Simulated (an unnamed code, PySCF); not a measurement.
This PySCF input computes a CCSD(T)/cc-pVDZ energy:

```python
from pyscf import gto, scf, mp, cc as ccmod

mol = gto.M(
    atom='''
    C    -0.43925231    0.08121177    0.15999257
    C     0.75576446   -0.13973056   -0.27527846
    H    -0.61641144    0.83013740    0.92817377
    H    -1.28266149   -0.47902467   -0.23645844
    ''',
    basis='cc-pvdz',
    charge=0,
    spin=0,
    verbose=4,
)

mf = scf.RHF(mol)
mf.conv_tol = 1e-10
mf.max_cycle = 100
mf.kernel()
mp2 = mp.MP2(mf, frozen=2).run()
cc = ccmod.CCSD(mf, frozen=2)
cc.max_cycle = 100
cc.kernel()
et = cc.ccsd_t()
print(f'E(CCSD(T)) = {cc.e_tot + et:.9f}')
```

**Question.** Write an input for the same energy in the unnamed code and say what it gives.

**Answer.** 
Input for the unnamed code:
```yaml
crystal:
  periodic: [false, false, false]
  atoms:
    - {symbol: C, position_ang: [-0.43925231, 0.08121177, 0.15999257]}
    - {symbol: C, position_ang: [0.75576446, -0.13973056, -0.27527846]}
    - {symbol: H, position_ang: [-0.61641144, 0.83013740, 0.92817377]}
    - {symbol: H, position_ang: [-1.28266149, -0.47902467, -0.23645844]}
basis:
  gaussian:
    orbitals: cc-pVDZ
magnetization: {spin_polarized: false}
correlation: {method: ccsd_t, electrons: outside_noble_gas}
```
It gives -77.04323 Eh, and PySCF -77.04323 Eh, a difference of 0.00 mEh.
